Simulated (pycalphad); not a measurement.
Computed with pycalphad from the COST 507 light-alloy database (1999), at 1 atm. These are 1990s assessments: newer ones move some temperatures and phases. Phase fractions are per mole of atoms. Diffusion is slow at the low end, where real alloys seldom reach equilibrium.

Give the equilibrium state of Fe-0.3299Cu (wt.%) at 650 K.


```
T = 650.00 K, P = 101325 Pa, N = 1 mol of atoms
G = -21945 J/mol, H = 10171 J/mol, S = 49.41 J/(mol K)  (SER reference)
chemical potentials (J/mol): Fe -21935, Cu -25476
phase             fraction      x(Fe)      x(Cu)
BCC_A2              0.9973     0.9998   0.000169
FCC_A1              0.0027   8.75e-05     0.9999
```

FCC_A1 is fcc; BCC_A2 is bcc.
